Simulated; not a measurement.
Pair distribution function (total) of Si (diamond structure), cell Si64, with the crystal as the starting point [in the run: it stayed crystalline; mean temperature 572 K (target 570 K); density 2.24 g/cm³, volume +4 % from the start crystal's; Γ point only, which a denser mesh shifts by -0.6 GPa in pressure and 0.04 eV/Å in forces], from MD at 572 K. Computed with PBE (plane waves, PAW). Volume per atom 20.82 Å³, mean pressure -0.2 GPa.

```json
[
 {"r (Å)": "1.50", "g(r)": "0.00"},
 {"r (Å)": "1.54", "g(r)": "0.00"},
 {"r (Å)": "1.58", "g(r)": "0.00"},
 {"r (Å)": "1.62", "g(r)": "0.00"},
 {"r (Å)": "1.66", "g(r)": "0.00"},
 {"r (Å)": "1.70", "g(r)": "0.00"},
 {"r (Å)": "1.74", "g(r)": "0.00"},
 {"r (Å)": "1.78", "g(r)": "0.00"},
 {"r (Å)": "1.82", "g(r)": "0.00"},
 {"r (Å)": "1.86", "g(r)": "0.00"},
 {"r (Å)": "1.90", "g(r)": "0.00"},
 {"r (Å)": "1.94", "g(r)": "0.00"},
 {"r (Å)": "1.98", "g(r)": "0.00"},
 {"r (Å)": "2.02", "g(r)": "0.00"},
 {"r (Å)": "2.06", "g(r)": "0.00"},
 {"r (Å)": "2.10", "g(r)": "0.00"},
 {"r (Å)": "2.14", "g(r)": "0.01"},
 {"r (Å)": "2.18", "g(r)": "0.10"},
 {"r (Å)": "2.22", "g(r)": "0.53"},
 {"r (Å)": "2.26", "g(r)": "1.67"},
 {"r (Å)": "2.30", "g(r)": "3.63"},
 {"r (Å)": "2.34", "g(r)": "5.38"},
 {"r (Å)": "2.38", "g(r)": "6.05"},
 {"r (Å)": "2.42", "g(r)": "5.05"},
 {"r (Å)": "2.46", "g(r)": "3.45"},
 {"r (Å)": "2.50", "g(r)": "1.95"},
 {"r (Å)": "2.54", "g(r)": "0.81"},
 {"r (Å)": "2.58", "g(r)": "0.33"},
 {"r (Å)": "2.62", "g(r)": "0.10"},
 {"r (Å)": "2.66", "g(r)": "0.04"},
 {"r (Å)": "2.70", "g(r)": "0.01"},
 {"r (Å)": "2.74", "g(r)": "0.00"},
 {"r (Å)": "2.78", "g(r)": "0.00"},
 {"r (Å)": "2.82", "g(r)": "0.00"},
 {"r (Å)": "2.86", "g(r)": "0.00"},
 {"r (Å)": "2.90", "g(r)": "0.00"},
 {"r (Å)": "2.94", "g(r)": "0.00"},
 {"r (Å)": "2.98", "g(r)": "0.00"},
 {"r (Å)": "3.02", "g(r)": "0.00"},
 {"r (Å)": "3.06", "g(r)": "0.00"},
 {"r (Å)": "3.10", "g(r)": "0.00"},
 {"r (Å)": "3.14", "g(r)": "0.00"},
 {"r (Å)": "3.18", "g(r)": "0.00"},
 {"r (Å)": "3.22", "g(r)": "0.00"},
 {"r (Å)": "3.26", "g(r)": "0.00"},
 {"r (Å)": "3.30", "g(r)": "0.00"},
 {"r (Å)": "3.34", "g(r)": "0.00"},
 {"r (Å)": "3.38", "g(r)": "0.00"},
 {"r (Å)": "3.42", "g(r)": "0.01"},
 {"r (Å)": "3.46", "g(r)": "0.01"},
 {"r (Å)": "3.50", "g(r)": "0.03"},
 {"r (Å)": "3.54", "g(r)": "0.09"},
 {"r (Å)": "3.58", "g(r)": "0.22"},
 {"r (Å)": "3.62", "g(r)": "0.43"},
 {"r (Å)": "3.66", "g(r)": "0.84"},
 {"r (Å)": "3.70", "g(r)": "1.39"},
 {"r (Å)": "3.74", "g(r)": "2.08"},
 {"r (Å)": "3.78", "g(r)": "2.89"},
 {"r (Å)": "3.82", "g(r)": "3.50"},
 {"r (Å)": "3.86", "g(r)": "4.09"},
 {"r (Å)": "3.90", "g(r)": "4.11"},
 {"r (Å)": "3.94", "g(r)": "3.84"},
 {"r (Å)": "3.98", "g(r)": "3.19"},
 {"r (Å)": "4.02", "g(r)": "2.44"},
 {"r (Å)": "4.06", "g(r)": "1.68"},
 {"r (Å)": "4.10", "g(r)": "0.97"},
 {"r (Å)": "4.14", "g(r)": "0.62"},
 {"r (Å)": "4.18", "g(r)": "0.37"},
 {"r (Å)": "4.22", "g(r)": "0.29"},
 {"r (Å)": "4.26", "g(r)": "0.37"},
 {"r (Å)": "4.30", "g(r)": "0.54"},
 {"r (Å)": "4.34", "g(r)": "0.85"},
 {"r (Å)": "4.38", "g(r)": "1.26"},
 {"r (Å)": "4.42", "g(r)": "1.67"},
 {"r (Å)": "4.46", "g(r)": "2.08"},
 {"r (Å)": "4.50", "g(r)": "2.42"},
 {"r (Å)": "4.54", "g(r)": "2.58"},
 {"r (Å)": "4.58", "g(r)": "2.65"},
 {"r (Å)": "4.62", "g(r)": "2.42"},
 {"r (Å)": "4.66", "g(r)": "2.11"},
 {"r (Å)": "4.70", "g(r)": "1.64"},
 {"r (Å)": "4.74", "g(r)": "1.17"},
 {"r (Å)": "4.78", "g(r)": "0.81"},
 {"r (Å)": "4.82", "g(r)": "0.52"},
 {"r (Å)": "4.86", "g(r)": "0.27"},
 {"r (Å)": "4.90", "g(r)": "0.15"},
 {"r (Å)": "4.94", "g(r)": "0.07"},
 {"r (Å)": "4.98", "g(r)": "0.03"},
 {"r (Å)": "5.02", "g(r)": "0.02"},
 {"r (Å)": "5.06", "g(r)": "0.01"}
]
```

**Question.** Read off where the first shell ends and the number of neighbours in it.

**Answer.** g is nil from 2.7 to 3.4 Å, so any cut there serves; 4.0 neighbours in the shell, from n = 4πρ∫r²g(r)dr.
